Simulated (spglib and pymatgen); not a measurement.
Space group C2/m (No. 12); a = 15.3454 Å, b = 4.1920 Å, c = 6.9896 Å, α = γ = 90.00°, β = 108.61°

```tsv
atom	site	symmetry	x	y	z
Tm	4i	m	0.3440	0.0000	0.0628
Tm	4i	m	0.0913	0.5000	0.3910
In	2a	2/m	0.0000	0.0000	0.0000
Ni	4i	m	0.2181	0.0000	0.6380
Ge	4i	m	0.0662	0.0000	0.6627
Ge	4i	m	0.2016	0.0000	0.2644
```

Question: Generate every atomic position in the conventional cell.

Answer: 22 atoms, in fractional coordinates:

```
atom       x       y       z
----  ------  ------  ------
Tm    0.1560  0.5000  0.9372
Tm    0.3440  0.0000  0.0628
Tm    0.6560  0.0000  0.9372
Tm    0.8440  0.5000  0.0628
Tm    0.0913  0.5000  0.3910
Tm    0.4087  0.0000  0.6090
Tm    0.5913  0.0000  0.3910
Tm    0.9087  0.5000  0.6090
In    0.0000  0.0000  0.0000
In    0.5000  0.5000  0.0000
Ni    0.2181  0.0000  0.6380
Ni    0.2819  0.5000  0.3620
Ni    0.7181  0.5000  0.6380
Ni    0.7819  0.0000  0.3620
Ge    0.0662  0.0000  0.6627
Ge    0.4338  0.5000  0.3373
Ge    0.5662  0.5000  0.6627
Ge    0.9338  0.0000  0.3373
Ge    0.2016  0.0000  0.2644
Ge    0.2984  0.5000  0.7356
Ge    0.7016  0.5000  0.2644
Ge    0.7984  0.0000  0.7356
```

Structure: Materials Project mp-13511, relaxed with DFT. Analysis: spglib and pymatgen, 0.01 Å.
